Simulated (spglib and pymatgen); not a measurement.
NdBiO$_{4}$ in C2/c

Space group C2/c (No. 15); a = 7.3516 Å, b = 11.3813 Å, c = 5.3264 Å, α = 90.00°, β = 129.69°, γ = 90.00°

```json
[
 {"atom": "Nd", "site": "4e", "symmetry": "2", "x": "0.0000", "y": "0.1367", "z": "0.2500"},
 {"atom": "Bi", "site": "4e", "symmetry": "2", "x": "0.0000", "y": "0.5979", "z": "0.2500"},
 {"atom": "O", "site": "8f", "symmetry": "1", "x": "0.3344", "y": "0.2161", "z": "0.3336"},
 {"atom": "O", "site": "8f", "symmetry": "1", "x": "0.2364", "y": "0.4725", "z": "0.2296"}
]
```

### Question
How many optical modes are there at Γ, of which symmetry, and which show in IR and Raman spectra?

### Answer
Point group 2/m, 12 atoms in the primitive cell, 36 modes. Γ = 8Ag + 10Bg + 8Au + 10Bu. Acoustic: Au + 2Bu. IR active: 7Au + 8Bu. Raman active: 8Ag + 10Bg. Silent: none. (Labels as in phonopy's character tables, standard setting.)

Coordinates from mp-756400 of the Materials Project (computed, not measured). By spglib and pymatgen, symprec 0.01 Å.
